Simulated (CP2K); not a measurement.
A user runs CP2K on Ag3AuS2 (P1, 6 atoms in the cell) and asks whether the run is sound. The aim is a self-consistent single point with DFT LDA (Pade form), GPW, DZVP-MOLOPT-SR-GTH basis, GTH-PADE potentials (GTH_POTENTIALS).

Cell that was meant: a = 4.8423 Å, b = 4.9803 Å, c = 5.9747 Å, α = 88.53°, β = 84.99°, γ = 80.96°.

Part of the input:

```
  &DFT
    BASIS_SET_FILE_NAME BASIS_MOLOPT
    POTENTIAL_FILE_NAME GTH_POTENTIALS
    CHARGE 2
    &QS
      METHOD GPW
      EPS_DEFAULT 1E-10
```

The program printed (abridged):

```
 GLOBAL| Method name                                                        CP2K
   [... lines left out ...]
                        No outer SCF

 Extrapolation method: initial_guess

 Number of electrons:                                                         54
 Number of occupied orbitals:                                                 27
 Number of molecular orbitals:                                                37

 Number of orbital functions:                                                126
 Number of independent orbital functions:                                    126
 SCF WAVEFUNCTION OPTIMIZATION

  Step     Update method      Time    Convergence         Total energy    Change
     1 NoMix/Diag. 0.40E+00      -     0.67303488      -164.6582980103 -1.65E+02
     2 Broy./Diag. 0.40E+00      -     0.05188725      -164.8657295162 -2.07E-01
     3 Broy./Diag. 0.40E+00      -     0.01255520      -164.8756430002 -9.91E-03
     4 Broy./Diag. 0.40E+00      -     0.00828528      -164.8665838437  9.06E-03
     5 Broy./Diag. 0.40E+00      -     0.00140403      -164.8621749786  4.41E-03
     6 Broy./Diag. 0.40E+00      -     0.00139058      -164.8676072894 -5.43E-03
   [... 8 lines left out ...]
    15 Broy./Diag. 0.40E+00      -     0.00000047      -164.8836444793 -2.69E-06
    16 Broy./Diag. 0.40E+00      -     0.00000022      -164.8836495970 -5.12E-06
    17 Broy./Diag. 0.40E+00      -     0.00000011      -164.8836502435 -6.47E-07
    18 Broy./Diag. 0.40E+00      -     0.00000003      -164.8836493212  9.22E-07
  *** SCF run converged in    18 steps ***

  Overlap energy of the core charge distribution:               0.00000001023117
  Self energy of the core charge distribution:               -285.86228689021596
  Core Hamiltonian energy:                                     87.59226453729603
  Hartree energy:                                              59.06855389905027
  Exchange-correlation energy:                                -25.68191336066463
  Smearing free energy correction:                             -0.00026751696190
  Fermi energy:                                                 0.09391399176909

  Total energy:                                              -164.88364932122326
  Total energy (extrapolated to sigma->0):                   -164.88351556274230

   [... lines left out ...]
 STRESS|                        x                   y                   z
 STRESS|      x       -3.24876969480E+05   6.31197826054E+03   1.06621566441E+04
 STRESS|      y        6.31197826054E+03  -3.36285555194E+05  -7.70650132772E+03
 STRESS|      z        1.06621566441E+04  -7.70650132772E+03  -3.35136262199E+05
 STRESS| 1/3 Trace                                            -3.32099595624E+05
```

Task: Is this run sound? If not, what is wrong?

Result: The run is not sound. The fault is an unintended net charge. A charged periodic cell changes the electron count and is neutralised by a uniform background, so energy, forces and pressure belong to another system. To fix it, remove the charge. The run converged in 18 iterations without an error; against the sound input the pressure goes from -9.14 to -33.21 GPa and the largest force goes from 0.405 to 0.738 eV/Å.

The sound input it was made from differs as follows (other fixes are possible):
```diff
-    CHARGE 2
```

With that input, the run converged in 17 iterations: free energy E − TS -4480.8560 eV; top of the valence band (on the code's own zero) 3.46 eV; gap on the k-point mesh 0.19 eV; pressure -9.14 GPa; largest force (vector length) 0.405 eV/Å (DFT LDA (Pade form), GPW, DZVP-MOLOPT-SR-GTH basis, GTH-PADE potentials (GTH_POTENTIALS)).

On the sound input: the starting cell comes from a database of computed structures (which also holds hypothetical and non-ambient phases and stackings), without a prior relaxation at this level. Its lattice was rescaled by a random factor within 2.5 % of one. Spin-orbit coupling is off. Values carry the incompleteness of an atom-centred basis. With a pressure of about -9 GPa the cell is away from its equilibrium volume at this level.
